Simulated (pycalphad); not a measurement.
An equivalent pycalphad script:

```python
from pycalphad import Database, equilibrium, calculate, variables as v
import numpy as np
db = Database('COST507.tdb')
comps = ['AL', 'ZN', 'VA']
phases = ['FCC_A1', 'HCP_ZN', 'LIQUID']
eq = equilibrium(db, comps, phases, {v.X('ZN'): 0.0099, v.T: np.arange(1100, 349, -20), v.P: 101325, v.N: 1}, output=['HM', 'SM'])
```

Computed with pycalphad from the COST 507 light-alloy database (1999), at 1 atm. The database dates from 1999; later assessments differ in places, in temperatures and in the compounds included. Phase fractions are per mole of atoms. Kinetics are ignored, which matters at the lower temperatures.

Results at three of the temperatures:

```
T = 860.00 K, P = 101325 Pa, N = 1 mol of atoms
G = -33939 J/mol, H = 15843 J/mol, S = 57.89 J/(mol K)  (SER reference)
chemical potentials (J/mol): Al -33611, Zn -66747
phase             fraction      x(Al)      x(Zn)
FCC_A1              1.0000     0.9901     0.0099
```

```
T = 560.00 K, P = 101325 Pa, N = 1 mol of atoms
G = -18377 J/mol, H = 6970 J/mol, S = 45.26 J/(mol K)  (SER reference)
chemical potentials (J/mol): Al -18211, Zn -34995
phase             fraction      x(Al)      x(Zn)
FCC_A1              1.0000     0.9901     0.0099
```

```
T = 480.00 K, P = 101325 Pa, N = 1 mol of atoms
G = -14920 J/mol, H = 4794 J/mol, S = 41.07 J/(mol K)  (SER reference)
chemical potentials (J/mol): Al -14797, Zn -27231
phase             fraction      x(Al)      x(Zn)
FCC_A1              1.0000     0.9901     0.0099
```

Changes of the phase set, refined by bisection:

```tsv
T (K)	phases above	phases below
929.6	LIQUID	FCC_A1 + LIQUID
924.2	FCC_A1 + LIQUID	FCC_A1
```

FCC_A1 is fcc.
